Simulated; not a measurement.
# Leakage through LiH between Ag(100) and Ag(100): one more thickness

The current through thinner LiH barriers is known. What leaks through 5 layers at 0.25 V?

**Method.** Plane waves with PAW datasets, PBE; a slab with two metal leads whose outer parts are reservoirs, with density and current solved under bias (Landauer, 300 K). The LiH is strained to the lead's lattice, the interfaces are relaxed in a short slab (PBE+D3(BJ)), and bulk layers are laid on.

Results; the value marked ? is to be predicted:

| layers of LiH | cell length (Å) | drop between the leads' cuts at 0.25 V (V) | current density at 0.25 V (A/m²) |
| --- | --- | --- | --- |
| 1 | 64.94 | 0.147 | 1.24×10¹⁴ |
| 2 | 66.80 | 0.204 | 5.41×10¹³ |
| 3 | 68.74 | 0.230 | 2.36×10¹³ |
| 4 | 70.65 | 0.241 | 1.03×10¹³ |
| 5 | 72.57 | 0.245 | ? |

**Estimate by hand.**

Deep in a barrier the current should fall by a fixed factor for each layer; the steps shown give 2.3, 2.3 and 2.3 per layer. A straight line through ln J for 2, 3 and 4 layers has the slope −0.8271 per layer, a factor of 2.3; with about 1.93 Å per layer that is β = 0.43 Å⁻¹. Then J = exp(33.274 − 0.8271 × 5). Predicted: 4.52×10¹² A/m².

Check against the run:

4.60×10¹² A/m², so the prediction is 1.9 % too low. From 4 to 5 layers the current falls by 2.2 per layer, against the fitted 2.3.

Caveats: On every other k-point the currents of these runs, at any bias, move by up to 6.9 %. A semilocal functional makes the barrier's gap too small; each thickness has its own relaxed interfaces. In the thinnest fitted row only 81 % of the bias falls between the leads' cuts, so it isn't deep tunnelling yet.

Wall times in the study that this comes from, which may hold more runs than are used here (cutoff 420 eV), on shared hosts:

| run | level | formula | atoms | k-mesh | hardware | wall time |
| --- | --- | --- | --- | --- | --- | --- |
| relaxation of atoms | PBE+D3(BJ) | Li3Ag8H3 | 14 | 9×9×1 | 4 threads of Arm Neoverse V1 | 3.7 min |
| SCF and current under bias | PBE | Li3Ag25H3 | 31 | 7×7×1 | 4 threads of Arm Neoverse V1 | 14 min |
| relaxation of atoms | PBE+D3(BJ) | LiAg2H | 16 | 9×9×1 | 4 threads of Intel Xeon Platinum 8488C (Sapphire Rapids) | 2.1 min |
| SCF and current under bias | PBE | Li4Ag25H4 | 33 | 7×7×1 | 4 threads of Intel Xeon Platinum 8488C (Sapphire Rapids) | 7.4 min |
| relaxation of atoms | PBE+D3(BJ) | LiAg4H | 12 | 9×9×1 | 4 threads of Intel Xeon Platinum 8488C (Sapphire Rapids) | 86 s |
| SCF and current under bias | PBE | Li2Ag25H2 | 29 | 7×7×1 | 4 threads of Intel Xeon Platinum 8488C (Sapphire Rapids) | 6.7 min |
| relaxation of atoms | PBE+D3(BJ) | Li5Ag8H5 | 18 | 9×9×1 | 4 threads of Intel Xeon Platinum 8259CL at 2.50GHz (Skylake/Cascade Lake) | 4.6 min |
| SCF and current under bias | PBE | LiAg5H | 35 | 7×7×1 | 4 threads of Intel Xeon Platinum 8259CL at 2.50GHz (Skylake/Cascade Lake) | 15 min |
| relaxation of atoms | PBE+D3(BJ) | LiAg8H | 10 | 9×9×1 | 4 threads of Arm Neoverse V1 | 2.3 min |
| SCF and current under bias | PBE | LiAg25H | 27 | 7×7×1 | 4 threads of Arm Neoverse V1 | 13 min |
